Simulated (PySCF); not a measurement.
Gas-phase reaction: 2 GeHCl + 3 GeH₄ → GeH₂Cl₂ + 2 Ge₂H₆

Method: PySCF energies plus ideal-gas RRHO corrections (1 bar). † marks an energy on the PBE0/def2-TZVP geometry and frequencies; other levels use their own. MP2 and CCSD(T) freeze the core. All species are closed-shell singlets. B3LYP is the form with VWN-RPA correlation. Ge: all electrons, no relativistic terms. GeHCl: computed as isolated molecules; such fragments, hydroxides, amides, oligomers or adducts are transient or little studied in the gas. MP2 isn't extrapolated to the basis-set limit. CCSD(T) isn't extrapolated to the basis-set limit.

| level | ΔH°(298 K), kJ |
|---|---|
| B3LYP/def2-TZVP† | ___ |
| BLYP/def2-TZVP† | -177 |
| CCSD(T)/def2-SVP† | -260 |
| MP2/def2-TZVPP† | ___ |
| PBE0/def2-TZVP | -279 |

Task: Some entries are withheld; supply them.

Result: 
- B3LYP/def2-TZVP†, ΔH°(298 K), kJ: -213
- MP2/def2-TZVPP†, ΔH°(298 K), kJ: -315
